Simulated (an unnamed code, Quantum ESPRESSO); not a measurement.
# Band edges of 1T-TiSTe, 1 layer under strain, part 2 of 2

How do the band edges of 1T-TiSTe, 1 layer move against the vacuum when the sheet is stretched?

Quantum ESPRESSO 7.5; plane-wave DFT, PBE, GBRV ultrasoft pseudopotentials; geometry by the unnamed code with PAW datasets.

So far: The structure; Relaxation with the unnamed code.

## 3. Running the series

Under ESM bc1 levels count from the vacuum, or from the mean of the two vacuum levels where the sheet has a dipole, so band edges at unlike strains can be compared.

Level of this step: plane-wave DFT, PBE, GBRV ultrasoft pseudopotentials (Quantum ESPRESSO 7.5).

run.py

```python
import json
import numpy as np
from ase import Atoms
from ase.calculators.espresso import Espresso, EspressoProfile

profile = EspressoProfile(command='mpirun -n 2 pw.x -nk 2', pseudo_dir='../pseudo')
pseudopotentials = {'S': 's_pbe_v1.4.uspp.F.UPF', 'Te': 'te_pbe_v1.uspp.F.UPF', 'Ti': 'ti_pbe_v1.4.uspp.F.UPF'}
system = {'ecutwfc': 40, 'ecutrho': 200, 'occupations': 'smearing', 'smearing': 'fd', 'degauss': 0.002}


def calculator(name, kpts, **extra):
    data = dict(control=dict(tprnfor=True, verbosity='high', disk_io='none'),
                system=system | extra,
                electrons=dict(conv_thr=1e-09, mixing_beta=0.4, mixing_mode='plain',
                               electron_maxstep=100))
    return Espresso(profile=profile, directory=name, pseudopotentials=pseudopotentials, kpts=kpts, input_data=data)


def centre(atoms):
    z = atoms.positions[:, 2]
    atoms.positions[:, 2] -= (z.max() + z.min()) / 2  # ESM wants the slab about z = 0
    return atoms

sheet = Atoms(
    ['Te', 'Ti', 'S'],
    scaled_positions=[
        [0.6666666667, 0.3333333333, 0.4137733155],
        [0.0000000000, 0.0000000000, 0.5171782063],
        [0.3333333333, 0.6666666667, 0.5832990383]],
    cell=[
        [3.593077143899, 0.000000000000, 0.000000000000],
        [-1.796538571949, 3.111696084374, 0.000000000000],
        [0.000000000000, 0.000000000000, 18.371749329400]],
    pbc=True)

rows = []
for strain in [-0.03, -0.015, 0.0, 0.015, 0.03]:
    atoms = sheet.copy()
    atoms.set_cell(sheet.cell.array * [[1 + strain], [1 + strain], [1]], scale_atoms=True)
    atoms = centre(atoms)
    atoms.calc = calculator(f's{strain:+.3f}', (12, 12, 1), assume_isolated='esm', esm_bc='bc1', nbnd=16)
    energy = atoms.get_potential_energy()
    levels = np.array([atoms.calc.get_eigenvalues(kpt=i) for i in range(len(atoms.calc.get_ibz_k_points()))])
    top, bottom = levels[:, 11].max(), levels[:, 12].min()
    direct = (levels[:, 12] - levels[:, 11]).min()
    rows.append([strain, energy, top, bottom, direct])
    print(f'strain {strain:+.3f}: E = {energy:.5f} eV, valence top {top:.3f}, conduction bottom {bottom:.3f}, '
          f'gap {bottom - top:.3f}, least direct gap {direct:.3f} eV')

x, energy, top, bottom, direct = np.array(rows).T
area = np.linalg.norm(np.cross(*sheet.cell[:2]))
stiffness = np.polyfit(x, energy, 2)[0] / area * 16.0218  # C11 + C12, heights clamped
print(f'valence and conduction edges move by {np.polyfit(x, top, 1)[0]:.2f} and {np.polyfit(x, bottom, 1)[0]:.2f} eV per unit biaxial strain')
print(f'C11 + C12 with clamped heights: {stiffness:.1f} N/m')
json.dump(dict(rows=rows, stiffness=stiffness), open('result.json', 'w'))
```

Launch:

```sh
> OMP_NUM_THREADS=1 python run.py
```

The program printed:

```text
strain -0.030: E = -2313.89738 eV, valence top -4.502, conduction bottom -4.802, gap -0.300, least direct gap 0.623 eV
strain -0.015: E = -2313.95608 eV, valence top -4.590, conduction bottom -4.825, gap -0.235, least direct gap 0.599 eV
strain +0.000: E = -2313.97600 eV, valence top -4.673, conduction bottom -4.849, gap -0.177, least direct gap 0.575 eV
strain +0.015: E = -2313.96076 eV, valence top -4.757, conduction bottom -4.880, gap -0.122, least direct gap 0.551 eV
strain +0.030: E = -2313.91332 eV, valence top -4.841, conduction bottom -4.914, gap -0.073, least direct gap 0.519 eV
valence and conduction edges move by -5.64 and -1.85 eV per unit biaxial strain
C11 + C12 with clamped heights: 112.6 N/m
```

The input that ASE wrote for the first run, and its log:

```
&CONTROL
   verbosity        = 'high'
   tprnfor          = .true.
   disk_io          = 'none'
   pseudo_dir       = '../pseudo'
/
&SYSTEM
   nbnd             = 16
   ecutwfc          = 40
   ecutrho          = 200
   occupations      = 'smearing'
   degauss          = 0.002
   smearing         = 'fd'
   assume_isolated  = 'esm'
   esm_bc           = 'bc1'
   ntyp             = 3
   nat              = 3
   ibrav            = 0
/
&ELECTRONS
   electron_maxstep = 100
   conv_thr         = 1e-09
   mixing_mode      = 'plain'
   mixing_beta      = 0.4
/
&IONS
/
&CELL
/
&FCP
/
&RISM
/
ATOMIC_SPECIES
Te 127.6 te_pbe_v1.uspp.F.UPF
Ti 47.867 ti_pbe_v1.4.uspp.F.UPF
S 32.06 s_pbe_v1.4.uspp.F.UPF

K_POINTS automatic
12 12 1  0 0 0

CELL_PARAMETERS angstrom
3.48528482958203 0.00000000000000 0.00000000000000
-1.74264241479053 3.01834520184278 0.00000000000000
0.00000000000000 0.00000000000000 18.37174932940000

ATOMIC_POSITIONS angstrom
Te 1.7426424150 1.0061150672 -1.5572420421  
Ti 0.0000000000 0.0000000000 0.3424866911  
S -0.0000000002 2.0122301347 1.5572420421
```

```text
Program PWSCF v.7.5 starts
[citation notice left out]

     Parallel version (MPI & OpenMP), running on       2 processor cores
     Number of MPI processes:                 2
     Threads/MPI process:                     1

     MPI processes distributed on     1 nodes
[... 1 line left out ...]

Warning: card &CELL ignored
Warning: card &FCP ignored
Warning: card &RISM ignored

     Current dimensions of program PWSCF are:
     Max number of different atomic species (ntypx) = 10
     Max number of k-points (npk) =  40000
     Max angular momentum in pseudopotentials (lmaxx) =  4
     Message from routine setup:
     using ibrav=0 with symmetry is DISCOURAGED, use correct ibrav instead

     K-points division:     npool     =       2
     Subspace diagonalization in iterative solution of the eigenvalue problem:
     a serial algorithm will be used

     G-vector sticks info
     --------------------
     sticks:   dense  smooth     PW     G-vecs:    dense   smooth      PW
     Sum         595     475    151                62347    44581    7463

     Using Slab Decomposition

     bravais-lattice index     =            0
     lattice parameter (alat)  =       6.5862  a.u.
     unit-cell volume          =    1304.2303 (a.u.)^3
     number of atoms/cell      =            3
     number of atomic types    =            3
     number of electrons       =        24.00
     number of Kohn-Sham states=           16
     kinetic-energy cutoff     =      40.0000  Ry
     charge density cutoff     =     200.0000  Ry
     scf convergence threshold =      1.0E-09
     mixing beta               =       0.4000
     number of iterations used =            8  plain     mixing
     Exchange-correlation=  SLA  PW   PBX  PBC
                           (   1   4   3   4   0   0   0)

     Effective Screening Medium Method
     =================================
     Boundary Conditions: Vacuum-Slab-Vacuum
     total charge in unit cell        =   0.0000
     grid points for fit at edges     =        4

[... 10 lines left out ...]
     PseudoPot. # 1 for Te read from file:
     ../pseudo/te_pbe_v1.uspp.F.UPF
     Pseudo is Ultrasoft + core correction, Zval =  6.0
     Generated by new atomic code, or converted to UPF format
     Using radial grid of  891 points,  5 beta functions with:
                l(1) =   0
                l(2) =   0
                l(3) =   1
                l(4) =   1
                l(5) =   2
     Q(r) pseudized with  6 coefficients,  rinner =    1.800   1.800   1.800
                                                       1.800   1.800

     PseudoPot. # 2 for Ti read from file:
     ../pseudo/ti_pbe_v1.4.uspp.F.UPF
     Pseudo is Ultrasoft + core correction, Zval = 12.0
     Generated by new atomic code, or converted to UPF format
     Using radial grid of  851 points,  6 beta functions with:
                l(1) =   0
                l(2) =   0
[... 814 lines left out ...]

     End of self-consistent calculation

          k = 0.0000 0.0000 0.0000 (  5649 PWs)   bands (ev):

   -62.3514 -38.6032 -38.6032 -38.5909 -18.5796 -17.1030  -9.8581  -7.9382
    -7.9382  -7.1354  -4.5019  -4.5019  -3.6761  -3.5699  -3.5699  -1.0485

     occupation numbers
     1.0000   1.0000   1.0000   1.0000   1.0000   1.0000   1.0000   1.0000
     1.0000   1.0000   0.0001   0.0001   0.0000   0.0000   0.0000   0.0000

[... 108 lines left out ...]

     the Fermi energy is    -4.7644 ev

!    total energy              =    -170.06833554 Ry
     estimated scf accuracy    <          6.8E-10 Ry
     smearing contrib. (-TS)   =      -0.00027142 Ry
     internal energy E=F+TS    =    -170.06806413 Ry

     The total energy is F=E-TS. E is the sum of the following terms:
     one-electron contribution =     461.99882982 Ry
     hartree contribution      =    -234.44106198 Ry
     xc contribution           =     -41.04973604 Ry
     ewald contribution        =    -356.57609591 Ry

     convergence has been achieved in  49 iterations

     negative rho (up, down):  3.884E-03 0.000E+00

     Forces acting on atoms (cartesian axes, Ry/au):

     atom    1 type  1   force =     0.00000000   -0.00000000   -0.01648149
     atom    2 type  2   force =     0.00000000    0.00000000   -0.00998746
     atom    3 type  3   force =     0.00000000    0.00000000    0.02642778
     The non-local contrib.  to forces
     atom    1 type  1   force =     0.00000000    0.00000000   -0.02241257
     atom    2 type  2   force =    -0.00000000    0.00000000   -0.08390894
     atom    3 type  3   force =     0.00000000   -0.00000000   -0.07187600
     The ionic contribution  to forces
     atom    1 type  1   force =    -0.00000000    0.00000000  -34.81111349
     atom    2 type  2   force =    -0.00000000    0.00000000    3.25350077
     atom    3 type  3   force =     0.00000000   -0.00000000   31.55761273
     The local contribution  to forces
     atom    1 type  1   force =    -0.00000000    0.00000000   34.83399510
     atom    2 type  2   force =     0.00000000   -0.00000000   -3.18480616
     atom    3 type  3   force =     0.00000000   -0.00000000  -31.46237404
     The core correction contribution to forces
     atom    1 type  1   force =     0.00000000   -0.00000000   -0.01687165
     atom    2 type  2   force =     0.00000000   -0.00000000    0.00528334
     atom    3 type  3   force =    -0.00000000    0.00000000    0.00307058
     The Hubbard contrib.    to forces
     atom    1 type  1   force =     0.00000000    0.00000000    0.00000000
     atom    2 type  2   force =     0.00000000    0.00000000    0.00000000
     atom    3 type  3   force =     0.00000000    0.00000000    0.00000000
     The SCF correction term to forces
     atom    1 type  1   force =    -0.00000000   -0.00000000   -0.00007888
     atom    2 type  2   force =    -0.00000000   -0.00000000   -0.00005647
     atom    3 type  3   force =     0.00000000    0.00000000   -0.00000548

     Total force =     0.032708     Total SCF correction =     0.000097
     Message from routine punch:
     Nothing written, as per user request (disk_io='none')

[... 1 line left out ...]

[... 1 line left out ...]

[... 1 line left out ...]

[... 3 lines left out ...]

[... 1 line left out ...]

[... 2 lines left out ...]

[... 1 line left out ...]

[... 1 line left out ...]

=------------------------------------------------------------------------------=
   JOB DONE.
=------------------------------------------------------------------------------=
```

Read from the output:

```
biaxial stiffness : 112.6 N/m
```

The band edge from the vacuum level by biaxial strain:

```csv
biaxial strain (%),valence top (eV),conduction bottom (eV)
-3.00,-4.50,-4.80
-1.50,-4.59,-4.83
0.00,-4.67,-4.85
1.50,-4.76,-4.88
3.00,-4.84,-4.91
```

Gap against biaxial strain:

```csv
biaxial strain (%),on the mesh (eV),least direct (eV)
-3.00,-0.300,0.623
-1.50,-0.235,0.600
0.00,-0.177,0.575
1.50,-0.122,0.551
3.00,-0.0726,0.519
```

The energy over the lowest by biaxial strain:

```csv
biaxial strain (%),energy over the lowest (meV)
-3.00,78.6
-1.50,19.9
0.00,0
1.50,15.2
3.00,62.7
```

## 4. Running the series: PBEsol, GBRV ultrasoft

Level of this step: plane-wave DFT, PBEsol, GBRV ultrasoft pseudopotentials (Quantum ESPRESSO 7.5).

run.py, as its differences from the input of step 3:

```diff
@@ -6,3 +6,3 @@
 profile = EspressoProfile(command='mpirun -n 2 pw.x -nk 2', pseudo_dir='../pseudo')
-pseudopotentials = {'S': 's_pbe_v1.4.uspp.F.UPF', 'Te': 'te_pbe_v1.uspp.F.UPF', 'Ti': 'ti_pbe_v1.4.uspp.F.UPF'}
+pseudopotentials = {'S': 's_pbesol_v1.4.uspp.F.UPF', 'Te': 'te_pbesol_v1.uspp.F.UPF', 'Ti': 'ti_pbesol_v1.4.uspp.F.UPF'}
 system = {'ecutwfc': 40, 'ecutrho': 200, 'occupations': 'smearing', 'smearing': 'fd', 'degauss': 0.002}
```

Launch:

```sh
> OMP_NUM_THREADS=1 python run.py
```

The program printed:

```text
strain -0.030: E = -2310.48628 eV, valence top -4.566, conduction bottom -4.881, gap -0.315, least direct gap 0.623 eV
strain -0.015: E = -2310.49735 eV, valence top -4.653, conduction bottom -4.903, gap -0.250, least direct gap 0.599 eV
strain +0.000: E = -2310.47147 eV, valence top -4.734, conduction bottom -4.926, gap -0.192, least direct gap 0.573 eV
strain +0.015: E = -2310.41243 eV, valence top -4.815, conduction bottom -4.953, gap -0.138, least direct gap 0.548 eV
strain +0.030: E = -2310.32323 eV, valence top -4.896, conduction bottom -4.985, gap -0.089, least direct gap 0.526 eV
valence and conduction edges move by -5.48 and -1.72 eV per unit biaxial strain
C11 + C12 with clamped heights: 106.3 N/m
```

Read from the output:

* biaxial stiffness: 106.3 N/m

Table of band edge from the vacuum level by biaxial strain:

```csv
biaxial strain (%),valence top (eV),conduction bottom (eV)
-3.00,-4.57,-4.88
-1.50,-4.65,-4.90
0.00,-4.73,-4.93
1.50,-4.81,-4.95
3.00,-4.90,-4.98
```

The gap by biaxial strain:

```csv
biaxial strain (%),on the mesh (eV),least direct (eV)
-3.00,-0.315,0.623
-1.50,-0.250,0.599
0.00,-0.192,0.573
1.50,-0.138,0.548
3.00,-0.0886,0.526
```

Energy over the lowest against biaxial strain:

```csv
biaxial strain (%),energy over the lowest (meV)
-3.00,11.1
-1.50,0
0.00,25.9
1.50,84.9
3.00,174
```

## 5. Running the series, with ecutrho = 20

Another try, with an input changed as a hurried user might.

Level of this step: plane-wave DFT, PBE, GBRV ultrasoft pseudopotentials (Quantum ESPRESSO 7.5).

run.py, as its differences from the input of step 3:

```diff
@@ -7,3 +7,3 @@
 pseudopotentials = {'S': 's_pbe_v1.4.uspp.F.UPF', 'Te': 'te_pbe_v1.uspp.F.UPF', 'Ti': 'ti_pbe_v1.4.uspp.F.UPF'}
-system = {'ecutwfc': 40, 'ecutrho': 200, 'occupations': 'smearing', 'smearing': 'fd', 'degauss': 0.002}
+system = {'ecutwfc': 40, 'ecutrho': 20, 'occupations': 'smearing', 'smearing': 'fd', 'degauss': 0.002}
 
@@ -14,3 +14,3 @@
                 electrons=dict(conv_thr=1e-09, mixing_beta=0.4, mixing_mode='plain',
-                               electron_maxstep=100))
+                               electron_maxstep=60))
     return Espresso(profile=profile, directory=name, pseudopotentials=pseudopotentials, kpts=kpts, input_data=data)
@@ -36,3 +36,3 @@
 rows = []
-for strain in [-0.03, -0.015, 0.0, 0.015, 0.03]:
+for strain in [-0.03, -0.015, 0.0]:
     atoms = sheet.copy()
```

Launch:

```sh
> OMP_NUM_THREADS=1 python run.py
```

The program printed:

```text
subprocess.CalledProcessError: the calculator's command failed
```

The input that ASE wrote for the run that failed, and its log:

```
&CONTROL
   verbosity        = 'high'
   tprnfor          = .true.
   disk_io          = 'none'
   pseudo_dir       = '../pseudo'
/
&SYSTEM
   nbnd             = 16
   ecutwfc          = 40
   ecutrho          = 20
   occupations      = 'smearing'
   degauss          = 0.002
   smearing         = 'fd'
   assume_isolated  = 'esm'
   esm_bc           = 'bc1'
   ntyp             = 3
   nat              = 3
   ibrav            = 0
/
&ELECTRONS
   electron_maxstep = 60
   conv_thr         = 1e-09
   mixing_mode      = 'plain'
   mixing_beta      = 0.4
/
&IONS
/
&CELL
/
&FCP
/
&RISM
/
ATOMIC_SPECIES
Te 127.6 te_pbe_v1.uspp.F.UPF
Ti 47.867 ti_pbe_v1.4.uspp.F.UPF
S 32.06 s_pbe_v1.4.uspp.F.UPF

K_POINTS automatic
12 12 1  0 0 0

CELL_PARAMETERS angstrom
3.48528482958203 0.00000000000000 0.00000000000000
-1.74264241479053 3.01834520184278 0.00000000000000
0.00000000000000 0.00000000000000 18.37174932940000

ATOMIC_POSITIONS angstrom
Te 1.7426424150 1.0061150672 -1.5572420421  
Ti 0.0000000000 0.0000000000 0.3424866911  
S -0.0000000002 2.0122301347 1.5572420421
```

```text
Program PWSCF v.7.5 starts
[citation notice left out]

     Parallel version (MPI & OpenMP), running on       2 processor cores
     Number of MPI processes:                 2
     Threads/MPI process:                     1

     MPI processes distributed on     1 nodes
[... 1 line left out ...]

Warning: card &CELL ignored
Warning: card &FCP ignored
Warning: card &RISM ignored

     Current dimensions of program PWSCF are:
     Max number of different atomic species (ntypx) = 10
     Max number of k-points (npk) =  40000
     Max angular momentum in pseudopotentials (lmaxx) =  4

 %%%%%%%%%%%%%%%%%%%%%%%%%%%%%%%%%%%%%%%%%%%%%%%%%%%%%%%%%%%%%%%%%%%%%%%%%%%%%%
     Error in routine set_cutoff (1):
     ecutrho <= ecutwfc?!?
 %%%%%%%%%%%%%%%%%%%%%%%%%%%%%%%%%%%%%%%%%%%%%%%%%%%%%%%%%%%%%%%%%%%%%%%%%%%%%%

     stopping ...
```

The run ended with an error.

The fault put into the input: a density cutoff under four times the waves' (ecutrho = 20).

ecutrho can't lie under ecutwfc; four times for norm-conserving files and more for ultrasoft ones is the rule.

## 6. Worked from the printed numbers

Under equal strain ε in the plane, E = A (C11 + C12) ε². From the points at ±1.5 %: d²E/dε² = (19.92 + 15.24 − 2 × 0.00) meV / 0.015² = 156 eV, and 156/(2 × 11.181 Å²) × 16.02 = 112 N/m.

## 7. Results

- C11 + C12, heights clamped, PBE, GBRV ultrasoft: 113 N/m
- C11 + C12, heights clamped, PBEsol, GBRV ultrasoft: 106 N/m

In words: The sheet's biaxial stiffness comes to 113 N/m (PBE, GBRV ultrasoft). The bands overlap at every strain: the sheet is a metal, and edges by band count are no gaps. Heights are clamped under strain, which makes a sheet with several atomic planes too stiff. Zero strain is the PBE cell; under PBEsol the energy is lowest near -1.8 %, so its stiffness is taken away from its own minimum. Semilocal gaps are too small. The sheet carries a dipole, so the two faces have unlike vacuum levels and the zero lies between them. Spin-orbit coupling is left out; depending on the atoms that carry the levels of interest, it can split and shift them by tens to hundreds of meV.

[Logs are printed without paths, hosts, clocks, repeated set-up lines and the standing remarks that a program may print on its own settings, such as how far it seeks lower states.]

[Hosts, paths, dates, database ids (printed as entryN), source tags and the programs' standing remarks are cut or masked in the printed files.]

[Maps of the electrostatic potential energy from the unnamed code leave out the sawtooth potential of an applied field or a dipole correction, so their vacuum need not be flat; planar profiles and work functions include it.]
